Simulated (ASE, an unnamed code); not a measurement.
One thermal frame of Al (fcc), cell Al108, begun in the crystal structure [in the CHGNet run: it stayed crystalline; mean temperature 473 K (target 470 K); density 2.49 g/cm³, volume +8 % from the start crystal's], 470 K, computed in the unnamed code (plane waves, PAW) at several levels on the same positions and k-sampling (one point, (1/4, 1/4, 1/4)); no spin polarisation or spin-orbit coupling.

The frame comes from MD with CHGNet (ASE). The base level is PBE (cutoff 420 eV), whose static pressure on this k-sampling is -1.8 GPa. On the run's last frame a denser k-mesh moved the forces by 0.046 eV/Å rms, the static pressure by 0.07 GPa and the free energy by -6 meV/atom, which is about how far such values are converged. CHGNet's forces on these frames are only 0.65 times the DFT ones, so the atoms are displaced more than DFT's own dynamics would at this temperature. That check is the base level's. Differences between levels on one k-sampling err less than the absolute values. Cutoffs of the other levels: 500 eV for r2SCAN, the files' default (420 eV for most) otherwise. Volume per atom 17.96 Å³.

```
level   static pressure less the base's (GPa)  rms force change from the base (eV/Å)                                     cost
------  -------------------------------------  -------------------------------------  ---------------------------------------
PBE                                         0                                      0                                   (base)
r2SCAN                                   -2.6                                   0.03  about 2.4 core-minutes (a rough figure)
```

The unnamed code is an electronic-structure program.
